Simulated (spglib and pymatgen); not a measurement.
CaZrN₂ structure problem

An unreduced description of a crystal follows.

```
CaZrN2
1.0
    1.65709    -0.95672    -5.60669
    0.00000     1.91344    11.21339
   -1.65709    -0.95672    11.21339
Ca N Zr
1 2 1
Direct
  0.51457   0.49281   0.84545
  0.75269   0.73093   0.08357
  0.27645   0.25469   0.60733
  0.01457   0.99281   0.34545
```

### Question
Find the space group, the conventional cell and the occupied Wyckoff positions.

### Answer
Trigonal, point group -3m, Pearson symbol hR4; the primitive cell holds 4 atoms. Sites, in one of the equivalent choices of origin:

Space group R-3m, hexagonal axes (No. 166); a = b = 3.314 Å, c = 16.820 Å, α = β = 90.00°, γ = 120.00°

| atom | site | symmetry | x | y | z |
|---|---|---|---|---|---|
| Ca | 3a | -3m | 0.0000 | 0.0000 | 0.0000 |
| Zr | 3b | -3m | 0.0000 | 0.0000 | 0.5000 |
| N | 6c | 3m | 0.0000 | 0.0000 | 0.2381 |

Structure: Materials Project mp-1029267, relaxed with DFT. (spglib and pymatgen; tolerance 0.01 Å.)
